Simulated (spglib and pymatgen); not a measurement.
```yaml
crystal:
  lattice:
    - [0.00000, 5.11346, 5.11346]
    - [5.11346, 0.00000, 5.11346]
    - [5.11346, 5.11346, 0.00000]
  atoms:
    - { symbol: Li, position: [0.00000, 0.00000, 0.00000] }
    - { symbol: Cr, position: [0.88901, 0.37033, 0.37033] }
    - { symbol: Cr, position: [0.37033, 0.88901, 0.37033] }
    - { symbol: Cr, position: [0.37033, 0.37033, 0.88901] }
    - { symbol: Cr, position: [0.37033, 0.37033, 0.37033] }
    - { symbol: In, position: [0.75000, 0.75000, 0.75000] }
    - { symbol: S, position: [0.58747, 0.13751, 0.13751] }
    - { symbol: S, position: [0.13751, 0.58747, 0.13751] }
    - { symbol: S, position: [0.13751, 0.13751, 0.58747] }
    - { symbol: S, position: [0.13751, 0.13751, 0.13751] }
    - { symbol: S, position: [0.17117, 0.60961, 0.60961] }
    - { symbol: S, position: [0.60961, 0.17117, 0.60961] }
    - { symbol: S, position: [0.60961, 0.60961, 0.17117] }
    - { symbol: S, position: [0.60961, 0.60961, 0.60961] }
```

Compute the reciprocal basis b1, b2, b3 (a_i·b_j = 2π δ_ij).

rows in 1/Å:
```
-0.6144   0.6144   0.6144
 0.6144  -0.6144   0.6144
 0.6144   0.6144  -0.6144
```

Zone volume 0.9276 Å⁻³.

Reduce the Γ-centred 8×8×8 Monkhorst–Pack mesh by symmetry and time reversal: how many points are left?

29 of 512.

Which high-symmetry points and path would a band plot use?

This is not unique; one that fits is the path of Hinuma et al. (seekpath, lattice type cF2): Γ–X, X–U, K–Γ, Γ–L, L–W, W–X.

```csv
point,k1,k2,k3
Γ,0.0000,0.0000,0.0000
X,0.5000,0.0000,0.5000
U,0.6250,0.2500,0.6250
K,0.3750,0.3750,0.7500
L,0.5000,0.5000,0.5000
W,0.5000,0.2500,0.7500
```

Coordinates from mp-1211182 of the Materials Project (computed, not measured). Worked out with spglib and pymatgen to 0.01 Å.
